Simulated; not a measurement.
Input:
A basis named .json is the Basis Set Exchange file of that set.

Input for the program:
```yaml
crystal:
  periodic: [false, false, false]
  atoms:
    - {symbol: Si, position_ang: [-1.11901069, -0.04750301, -0.00875734]}
    - {symbol: Si, position_ang: [1.11901069, 0.04750301, 0.00875734]}
    - {symbol: H, position_ang: [-1.90581673, 1.18910976, -0.10200097]}
    - {symbol: H, position_ang: [-1.79955138, -1.34640597, 0.07300289]}
    - {symbol: H, position_ang: [1.90581673, -1.18910976, 0.10200097]}
    - {symbol: H, position_ang: [1.79955138, 1.34640597, -0.07300289]}
basis:
  gaussian:
    orbitals: cc-pV_D+d_Z.json
total_charge: 1
magnetization: {spin_polarized: true, initial_magnetization: 1}
correlation: {method: ccsd_t, electrons: outside_noble_gas}
```

### Question
What final total energy does it print?

### Answer
-580.08878 Eh (CCSD(T)/cc-pV(D+d)Z). The basis has 66 functions.
